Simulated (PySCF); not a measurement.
Gas-phase reaction: O + 4 SiF3 = SiO + 3 SiF4

Energies from PySCF, thermal terms from the rigid-rotor harmonic-oscillator model, ideal gas at 1 bar. The comparison is the NASA 1993 polynomial table, which mixes measured and estimated data. After a fit of one offset per element over all species, the range-separated, M06-2X, PBE0/def2-QZVP and CCSD(T)/def2-TZVPP enthalpies, where run, lie to one side of the table for SiF3 (+99 kJ/mol): a fault of the table's entry, another state or a shared error of the levels is possible; this was not checked at source. † marks an energy on the PBE0/def2-TZVP geometry and frequencies; other levels use their own. MP2 and CCSD(T) freeze the core. 6-31G* has spherical d functions here. Open shells (unrestricted): O (multiplicity 3), SiF3 (multiplicity 2); the rest are closed-shell singlets. Spin-orbit splitting is ignored; it lowers the true energy and changes the entropy of O. B3LYP is the form with VWN-RPA correlation. For this reaction the table lies outside the span of B3LYP, CCSD(T), M06-2X, MP2, PBE0, r2SCAN, ωB97M-V, ωB97X-V in their largest bases here; which side is off was not settled. MP2 isn't extrapolated to the basis-set limit. CCSD(T) isn't extrapolated to the basis-set limit. The table's entry may be an old estimate for SiF3, SiO (not checked at source). Warning, large T1 diagnostic: SiO (CCSD(T)/def2-TZVPP†).

```json
[
 {"level": "table", "ΔH°(298 K), kJ": "-853.1"},
 {"level": "B3LYP/6-31G*", "ΔH°(298 K), kJ": "-1131.6"},
 {"level": "CCSD(T)/def2-TZVPP†", "ΔH°(298 K), kJ": "-1170.6"},
 {"level": "HF/6-31G*", "ΔH°(298 K), kJ": "-822.3"},
 {"level": "HF/def2-TZVP†", "ΔH°(298 K), kJ": "(withheld)"},
 {"level": "MP2/def2-SVP†", "ΔH°(298 K), kJ": "-1152.9"},
 {"level": "MP2/def2-TZVPP†", "ΔH°(298 K), kJ": "(withheld)"},
 {"level": "PBE/def2-TZVP†", "ΔH°(298 K), kJ": "-1108.7"},
 {"level": "PBE0/def2-QZVP†", "ΔH°(298 K), kJ": "(withheld)"},
 {"level": "PBE0/def2-SVP†", "ΔH°(298 K), kJ": "-1079.5"},
 {"level": "PBE0/def2-TZVP", "ΔH°(298 K), kJ": "(withheld)"},
 {"level": "ωB97M-V/def2-TZVP†", "ΔH°(298 K), kJ": "-1196.5"}
]
```

**Question.** Some entries are withheld; supply them.

**Answer.** 
- HF/def2-TZVP†, ΔH°(298 K), kJ: -801.7
- MP2/def2-TZVPP†, ΔH°(298 K), kJ: -1196.0
- PBE0/def2-QZVP†, ΔH°(298 K), kJ: -1090.8
- PBE0/def2-TZVP, ΔH°(298 K), kJ: -1091.0
